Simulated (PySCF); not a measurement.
Gas-phase reaction: Ga2O + H2O ⇌ 2 GaOH

Method: PySCF energies (xtb for GFN2) plus ideal-gas RRHO corrections (1 bar). † marks an energy on the PBE0/def2-TZVP geometry and frequencies; other levels use their own. MP2 and CCSD(T) freeze the core. All species are closed-shell singlets. Ga: all electrons, no relativistic terms. GaOH: computed as isolated molecules; such fragments, hydroxides, amides, oligomers or adducts are transient or little studied in the gas. MP2 isn't extrapolated to the basis-set limit; its ΔH°(298 K) is 46.6 kJ in def2-SVP and 40.2 kJ in def2-TZVPP. CCSD(T) isn't extrapolated to the basis-set limit; its ΔH°(298 K) is 42.3 kJ in def2-SVP and 35.4 kJ in def2-TZVPP. The harmonic model lacks anharmonicity and excited electronic states, which grow with temperature; levels with a mode under 35 cm⁻¹ are left out. Soft modes under 120 cm⁻¹ make the harmonic entropy rough for Ga2O. Warning, point group unlike the PBE0 one: GaOH (GFN2-xTB).

ΔH° and ΔS° at 298 K: CCSD(T)/def2-SVP† 42 kJ, 19 J/K; GFN2-xTB -91 kJ, -4 J/K; HF/def2-TZVP† 28 kJ, 19 J/K; M06-2X/def2-TZVP† 27 kJ, 19 J/K; MP2/def2-TZVPP† 40 kJ, 19 J/K.

**Question.** With the heat capacities included, give log10 K (1 bar) at 600, 1000, 1200, 1400, 1600 K from CCSD(T)/def2-SVP†, GFN2-xTB, HF/def2-TZVP†, M06-2X/def2-TZVP†, MP2/def2-TZVPP†.

**Answer.** 
| T (K) | CCSD(T)/def2-SVP† | GFN2-xTB | HF/def2-TZVP† | M06-2X/def2-TZVP† | MP2/def2-TZVPP† |
|---|---|---|---|---|---|
| 600 | -2.7 | 7.7 | -1.4 | -1.3 | -2.5 |
| 1000 | -1.2 | 4.6 | -0.5 | -0.4 | -1.1 |
| 1200 | -0.9 | 3.8 | -0.2 | -0.2 | -0.8 |
| 1400 | -0.6 | 3.3 | -0.1 | 0.0 | -0.5 |
| 1600 | -0.4 | 2.9 | 0.0 | 0.1 | -0.4 |
